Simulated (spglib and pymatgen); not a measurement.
Space group Pnma (No. 62); a = 8.730 Å, b = 15.839 Å, c = 8.346 Å, α = β = γ = 90.00°

| atom | site | symmetry | x | y | z |
|---|---|---|---|---|---|
| Rb | 8d | 1 | 0.2377 | 0.5461 | 0.4672 |
| Rb | 4c | .m. | 0.0804 | 0.7500 | 0.1366 |
| Pb | 4c | .m. | 0.0669 | 0.2500 | 0.3578 |
| Cl | 8d | 1 | 0.1092 | 0.1252 | 0.6281 |
| Cl | 8d | 1 | 0.4519 | 0.1134 | 0.3234 |
| Cl | 4c | .m. | 0.2761 | 0.2500 | 0.0222 |

Task: With the formal charges Rb +1, Pb +2, Cl -1, give the electrostatic site potentials and the Ewald energy per formula unit.

Result: Ewald energy -46.19 eV per Rb3PbCl5 (-4456 kJ/mol). Potentials: Rb (8d) -8.09 V, Rb (4c) -7.64 V, Pb (4c) -14.29 V, Cl (8d at 0.109, 0.125, 0.628) 7.79 V, Cl (8d at 0.452, 0.113, 0.323) 7.94 V, Cl (4c) 8.51 V (zero of potential: the cell average). This is the point-charge term alone, without repulsion, polarisation or covalency.

Coordinates from mp-29883 of the Materials Project (computed, not measured). (spglib and pymatgen; tolerance 0.01 Å.)
